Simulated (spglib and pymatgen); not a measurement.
Given:

```cif
data_Ca2S4Sn
_chemical_formula_sum 'Ca2 Sn1 S4'
_space_group_name_H-M_alt 'P 1'
_space_group_IT_number 1
_cell_length_a 6.96430
_cell_length_b 6.96430
_cell_length_c 3.85809
_cell_angle_alpha 90.000
_cell_angle_beta 90.000
_cell_angle_gamma 108.386
loop_
_space_group_symop_operation_xyz
  'x, y, z'
loop_
_atom_site_label
_atom_site_type_symbol
_atom_site_fract_x
_atom_site_fract_y
_atom_site_fract_z
_atom_site_occupancy
Ca1 Ca 0.50000 0.00000 0.50000 1
Ca2 Ca 0.00000 0.50000 0.50000 1
Sn1 Sn 0.00000 0.00000 0.00000 1
S1 S 0.22910 0.77090 0.00000 1
S2 S 0.77090 0.22910 0.00000 1
S3 S 0.21733 0.21733 0.50000 1
S4 S 0.78267 0.78267 0.50000 1
```

Task: What is the symmetry of this crystal? Give space group, standard cell and sites.

Result: Orthorhombic, point group mmm, Pearson symbol oS14; the primitive cell holds 7 atoms. Sites, in one of the equivalent choices of origin:

Space group Cmmm (No. 65); a = 8.1490 Å, b = 11.2960 Å, c = 3.8581 Å, α = 90.00°, β = 90.00°, γ = 90.00°

```csv
atom,site,symmetry,x,y,z
Ca,4f,..2/m,0.2500,0.2500,0.5000
Sn,2a,mmm,0.0000,0.0000,0.0000
S,4i,m2m,0.0000,0.2291,0.0000
S,4h,2mm,0.2827,0.5000,0.5000
```

Structure: Materials Project mp-866818, relaxed with DFT. (spglib and pymatgen; tolerance 0.01 Å.)
